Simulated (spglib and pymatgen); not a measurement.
Total pair distribution g(r) of the ideal crystal, all pairs weighted alike, broadened by a Gaussian of σ = 0.08 Å:

```
r (Å) | g(r)
      2.0 |  0.00
      2.1 | # 0.09
      2.2 | ############ 0.89
      2.3 | ############################## 2.21
      2.4 | ######################## 1.74
      2.5 | ######### 0.64
      2.6 | # 0.11
      2.7 | ## 0.14
      2.8 | ### 0.25
      2.9 | ## 0.16
      3.0 | ######## 0.62
      3.1 | ####################### 1.70
      3.2 | ######################### 1.85
      3.3 | ###################### 1.59
      3.4 | #################### 1.44
      3.5 | ############### 1.14
      3.6 | ############### 1.14
      3.7 | ###################### 1.64
      3.8 | ##################### 1.55
      3.9 | ################## 1.35
      4.0 | ###################### 1.59
      4.1 | ################## 1.33
      4.2 | ############# 0.99
      4.3 | ########### 0.81
      4.4 | ######### 0.70
      4.5 | ########## 0.73
      4.6 | ############ 0.85
      4.7 | ############ 0.85
      4.8 | ########### 0.85
      4.9 | ####### 0.54
      5.0 | ###### 0.46
      5.1 | ####### 0.50
      5.2 | ########## 0.71
      5.3 | ############ 0.89
      5.4 | ############ 0.90
      5.5 | ############ 0.87
      5.6 | ############ 0.90
      5.7 | ############### 1.12
      5.8 | ################# 1.28
      5.9 | #################### 1.44
      6.0 | ################### 1.41
```

**Question.** To which candidate does the pair distribution belong?
A. K3Zn2Cl7, P-1 (No. 2), a = 7.0630 Å, b = 10.9387 Å, c = 11.0439 Å, α = 118.52°, β = 107.53°, γ = 90.61°
B. BaZnCl4, Pbcn (No. 60), a = 6.5242 Å, b = 15.4584 Å, c = 6.8712 Å, α = β = γ = 90.00°
C. Cs2ZnCl4, Pnma (No. 62), a = 9.7908 Å, b = 7.4126 Å, c = 13.0270 Å, α = β = γ = 90.00°
D. K2ZnCl4, Pna2₁ (No. 33), a = 8.8753 Å, b = 12.5736 Å, c = 7.1589 Å, α = β = γ = 90.00°

**Answer.** A, K3Zn2Cl7, P-1 (No. 2), a = 7.0630 Å, b = 10.9387 Å, c = 11.0439 Å, α = 118.52°, β = 107.53°, γ = 90.61°

Other candidates: Cs2ZnCl4, DFT-relaxed, Materials Project mp-540578; K2ZnCl4, DFT-relaxed, Materials Project mp-618177; BaZnCl4, DFT-relaxed, Materials Project mp-23522.

Structure: Materials Project mp-1190451, relaxed with DFT. By spglib and pymatgen, symprec 0.01 Å.
